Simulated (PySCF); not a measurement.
Level of theory: TPSSh-D3(BJ)/def2-TZVP // PBE-D3(BJ)/def2-SVP run with PySCF 2.14.0. Gas-phase values, no solvent. One relaxed conformer stands for a flexible species; it need not be the lowest. 

Reference species: [Zr(OCH3)4] (neutral, multiplicity 1).

```
Property                                  Value
-------------------------------------  --------
charge on the central atom (Mulliken)    1.77 e
HOMO                                   -6.71 eV
coordination number                           4
LUMO                                   -0.08 eV
```

Changed species: [Zr(OCH3)(SH)3] (3 of 4 OCH3 replaced by SH; the reference has 0 of 4 OCH3 replaced by SH).

Task: Predict the effect on the charge on the central atom (Mulliken), HOMO, coordination number and LUMO.

Result: the charge on the central atom (Mulliken) drops by 0.52 e, to 1.25 e; the HOMO falls by 0.12 eV, to -6.83 eV; the coordination number is nearly the same; the LUMO drops by 2.17 eV, to -2.25 eV.
